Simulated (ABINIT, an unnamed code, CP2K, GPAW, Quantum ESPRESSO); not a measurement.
One structure in several programs: CsGeI3 (P1, 5 atoms in the cell)

Self-consistent single point.

```
CELL_PARAMETERS angstrom
      4.35337    -4.22419     0.00000
      4.35337     4.22419     0.00000
     -0.32427     0.00000     6.11949
ATOMIC_POSITIONS crystal
  Cs 0.91097 0.90926 0.58999
  Ge 0.37135 0.37195 0.13359
  I  0.41248 0.41361 0.57870
  I  0.91929 0.40508 0.09373
  I  0.40991 0.92409 0.09200
```

Shared settings, as the unnamed code writes them: kpoints.mp_grid.grid = 2 2 2; scf.occupations.method = fixed. Potentials and cutoffs stand in the table.

| code | model | pressure (GPa) | largest force (eV/Å) | gap on the mesh (eV) | cutoff |
|---|---|---|---|---|---|
| Quantum ESPRESSO | LDA (PZ), GBRV 1.5 ultrasoft (LDA) pseudopotentials | -0.50 | 0.622 | 0.958 | 50 Ry |
| GPAW | LDA (Perdew-Wang 92), GPAW PAW datasets LDA (gpaw-data 1.0.1) | -0.43 | 0.611 | 0.953 | 600 eV |
| CP2K | LDA (Pade form), GPW, DZVP-MOLOPT-SR-GTH basis, GTH-PADE potentials (GTH_POTENTIALS) | -0.19 | 0.671 | 0.937 | grid 500 Ry |
| unnamed code | LDA (PW92), PAW files made with PBE | -0.50 | 0.638 | 0.966 | 420 eV |
| ABINIT | LDA (PW92), norm-conserving pseudopotentials (PseudoDojo nc-sr-04 LDA standard) | -0.51 | 0.652 | 0.967 | 1061 eV |

Size of the force on each atom (eV/Å): Sizes of forces hide their directions.

```json
[
 {"code": "Quantum ESPRESSO", "Cs1": "0.006", "Ge2": "0.622", "I3": "0.196", "I4": "0.265", "I5": "0.222"},
 {"code": "GPAW", "Cs1": "0.005", "Ge2": "0.611", "I3": "0.183", "I4": "0.252", "I5": "0.208"},
 {"code": "CP2K", "Cs1": "0.012", "Ge2": "0.671", "I3": "0.203", "I4": "0.285", "I5": "0.237"},
 {"code": "unnamed code", "Cs1": "0.005", "Ge2": "0.638", "I3": "0.205", "I4": "0.275", "I5": "0.231"},
 {"code": "ABINIT", "Cs1": "0.005", "Ge2": "0.652", "I3": "0.212", "I4": "0.281", "I5": "0.238"}
]
```

Gaps are read on the mesh.

On the unnamed code's run: spin-orbit coupling is off.

The spread over the programs that give each value: pressure within 0.32 GPa; largest force within 0.060 eV/Å; gap on the mesh within 0.030 eV.

CP2K uses small atom-centred bases, whose incompleteness enters pressures, forces and empty levels differently from a plane-wave cutoff. The unnamed code's pressure is given at a fixed set of plane waves, as the other plane-wave codes print theirs. The same LDA comes in different parametrisations, which differ slightly.

The shared mesh is coarse (it stands for a supercell whose shortest vector is 12 Å), so the values are not converged in it.

The starting cell comes from a database of computed structures (which also holds hypothetical and non-ambient phases and stackings), without a prior relaxation at this level. Its atoms were displaced at random from the sites of space group no. 8.

Keys are those of the unnamed code.
